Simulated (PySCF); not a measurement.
Gas-phase reaction: 2 SiCl + O3 = SiOCl2 + SiO2

Computed with PySCF and rigid-rotor harmonic-oscillator thermochemistry at 1 bar. † marks an energy on the PBE0/def2-TZVP geometry and frequencies; other levels use their own. 6-31G* has spherical d functions here. Open shells (unrestricted): SiCl (multiplicity 2); the rest are closed-shell singlets. Spin-orbit splitting is ignored; it lowers the true energy and changes the entropy of SiCl. B3LYP is the form with VWN-RPA correlation. SiOCl2: computed as isolated molecules; such fragments, hydroxides, amides, oligomers or adducts are transient or little studied in the gas. Strong static correlation: O3.

M06-2X/def2-TZVP† gives ΔH°(298 K) = -1203 kJ.

**Question.** What do ωB97X-V/def2-TZVP†, B3LYP/6-31G*, BLYP/def2-TZVP† give?

**Answer.** ωB97X-V/def2-TZVP†: -1169 kJ; B3LYP/6-31G*: -1040 kJ; BLYP/def2-TZVP†: -1090 kJ. For scale, ΔH°(298 K) is -1203 kJ at this level, -1184 kJ at ωB97M-V/def2-TZVP†, and runs from -1575 to -1002 kJ over the 20 levels computed.
